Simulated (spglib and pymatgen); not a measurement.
An unreduced description of a crystal follows.

```
LuB2Os
1.0
   -4.85386     7.06204     0.44181
    2.12206     1.16620     4.67268
    2.57677     7.21693     2.95604
B Lu Os
8 4 4
Direct
  0.98759   0.79740   0.42973
  0.20845   0.35448   0.70887
  0.70845   0.09114   0.63599
  0.70845   0.42736   0.63599
  0.48759   0.20650   0.35685
  0.48759   0.87028   0.35685
  0.20845   0.01826   0.70887
  0.98759   0.13362   0.42973
  0.33742   0.51827   0.87697
  0.85862   0.03947   0.85577
  0.83742   0.18529   0.20995
  0.35862   0.70649   0.18875
  0.02544   0.72077   0.17447
  0.52544   0.35883   0.53641
  0.17060   0.86593   0.52931
  0.67060   0.50399   0.89125
```

Question: Find the space group, the conventional cell and the occupied Wyckoff positions.

Answer: Orthorhombic, point group mmm, Pearson symbol oP16; the primitive cell holds 16 atoms. Sites, in one of the equivalent choices of origin:

Space group Pnma (No. 62); a = 5.8192 Å, b = 5.2628 Å, c = 6.3060 Å, α = 90.00°, β = 90.00°, γ = 90.00°

```json
[
 {"atom": "Lu", "site": "4c", "symmetry": ".m.", "x": "0.0106", "y": "0.2500", "z": "0.6665"},
 {"atom": "B", "site": "8d", "symmetry": "1", "x": "0.3604", "y": "0.0819", "z": "0.4636"},
 {"atom": "Os", "site": "4c", "symmetry": ".m.", "x": "0.1774", "y": "0.2500", "z": "0.1810"}
]
```

Coordinates from mp-1189270 of the Materials Project (computed, not measured). (spglib and pymatgen; tolerance 0.01 Å.)
